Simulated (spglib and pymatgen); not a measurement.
Film: CePIr, I4₁md (No. 109), a = b = 4.0414 Å, c = 14.3042 Å, α = β = γ = 90.00°.

Substrate: SrTiO3, Pm-3m (No. 221), a = b = c = 3.9127 Å, α = β = γ = 90.00°; face (111).

**Question.** Find a small coincidence cell for low-index faces of CePIr on SrTiO3 (111), and its misfit.

**Answer.** Several could match; the one computed here: lattice matching after Zur and McGill, cells up to 250 Å², about 3 % in length and 1 % in angle, strain as put on the film; geometry alone, chemistry at the interface ignored.

| film face | film meshes | substrate meshes | area (Å²) | side 1 (Å) | side 2 (Å) | angle (°) | strain 1 (%) | strain 2 (%) |
|---|---|---|---|---|---|---|---|---|
| (001) | none | – | – | – | – | – | – | – |
| (100) | 4 | 9 | 238.6 | 16.60 | 16.60 | 60.0 | +2.7 | +1.0 |
| (110) | none | – | – | – | – | – | – | – |
| (101) | none | – | – | – | – | – | – | – |

SrTiO3: The structure is the DFT-relaxed one (GGA, GGA+U or r2SCAN) of Materials Project entry mp-5229.

Structure: Materials Project mp-12920, relaxed with DFT. Worked out with spglib and pymatgen to 0.01 Å.
